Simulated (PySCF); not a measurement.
Gas-phase reaction: GeH₃Cl + 2 GeCl₄ → 3 GeCl₂ + 3 HCl

Energies from PySCF, thermal terms from the rigid-rotor harmonic-oscillator model, ideal gas at 1 bar. † marks an energy on the PBE0/def2-TZVP geometry and frequencies; other levels use their own. MP2 freezes the core. 6-31G* has spherical d functions here. All species are closed-shell singlets. B3LYP is the form with VWN-RPA correlation. Ge: all electrons, no relativistic terms. MP2 isn't extrapolated to the basis-set limit.

| level | ΔH°(298 K), kJ |
|---|---|
| B3LYP/6-31G* | 220 |
| HF/def2-TZVP† | 324 |
| M06-2X/def2-TZVP† | ___ |
| MP2/def2-SVP† | 397 |
| MP2/def2-TZVPP† | ___ |
| PBE0/def2-QZVP† | ___ |

Problem. What belongs in the gaps?

Solution. 
- M06-2X/def2-TZVP†, ΔH°(298 K), kJ: 356
- MP2/def2-TZVPP†, ΔH°(298 K), kJ: 388
- PBE0/def2-QZVP†, ΔH°(298 K), kJ: 293
